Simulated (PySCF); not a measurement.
Gas-phase reaction: B2H6 + 2 BH → 4 BH2

Energies from PySCF, thermal terms from the rigid-rotor harmonic-oscillator model, ideal gas at 1 bar. S°(298 K) at PBE0/def2-TZVP differs from the NASA 1993 table for BH2 (+14 J/mol/K); whether the harmonic model or the table's entry is off was not settled. † marks an energy on the PBE0/def2-TZVP geometry and frequencies; other levels use their own. CCSD(T) freezes the core. Open shells (unrestricted): BH2 (multiplicity 2); the rest are closed-shell singlets. CCSD(T) isn't extrapolated to the basis-set limit; its ΔH°(298 K) is 350.8 kJ in def2-SVP and 367.6 kJ in def2-TZVPP. The harmonic model lacks anharmonicity and excited electronic states, which grow with temperature; levels with a mode under 35 cm⁻¹ are left out.

ΔH° and ΔS° at 298 K: CCSD(T)/def2-TZVPP† 368 kJ, 200 J/K; HF/def2-TZVP† 109 kJ, 200 J/K; PBE/def2-TZVP† 319 kJ, 200 J/K; PBE0/def2-SVP† 300 kJ, 200 J/K; PBE0/def2-TZVP 303 kJ, 200 J/K; r2SCAN/def2-TZVP† 257 kJ, 200 J/K.

Q: With the heat capacities included, give log10 K (1 bar) at 500, 800, 1800, 2000, 2500 K from CCSD(T)/def2-TZVPP†, HF/def2-TZVP†, PBE/def2-TZVP†, PBE0/def2-SVP†, PBE0/def2-TZVP, r2SCAN/def2-TZVP†.

A: 
```tsv
T (K)	CCSD(T)/def2-TZVPP†	HF/def2-TZVP†	PBE/def2-TZVP†	PBE0/def2-SVP†	PBE0/def2-TZVP	r2SCAN/def2-TZVP†
500	-27.8	-0.8	-22.8	-20.8	-21.1	-16.3
800	-13.3	3.6	-10.1	-8.9	-9.1	-6.1
1800	-0.1	7.4	1.3	1.8	1.8	3.1
2000	0.9	7.7	2.2	2.7	2.6	3.8
2500	2.7	8.1	3.7	4.1	4.0	5.0
```
